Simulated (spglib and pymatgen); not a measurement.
Ho$_{3}$Cu$_{3}$Sb$_{4}$: cubic, a = 9.5608 Å, b = 9.5608 Å, c = 9.5608 Å, α = 90.00°, β = 90.00°, γ = 90.00°.

Q: Compute d for (3 1 -1) and (301) and their interplanar angle.

A: d(3 1 -1) = 2.883 Å, d(301) = 3.023 Å, angle between normals 40.3°; both lie in the zone [1 -6 -3].

Q: Compute d for (130) and (0 2 -1) and their interplanar angle.

A: d(130) = 3.023 Å, d(0 2 -1) = 4.276 Å, angle between normals 31.9°; both lie in the zone [-3 1 2].

Q: Compute d for (323) and (131) and their interplanar angle.

A: d(323) = 2.038 Å, d(131) = 2.883 Å, angle between normals 39.5°; both lie in the zone [-1 0 1].

Coordinates from mp-1189310 of the Materials Project (computed, not measured). Analysis: spglib and pymatgen, 0.01 Å.
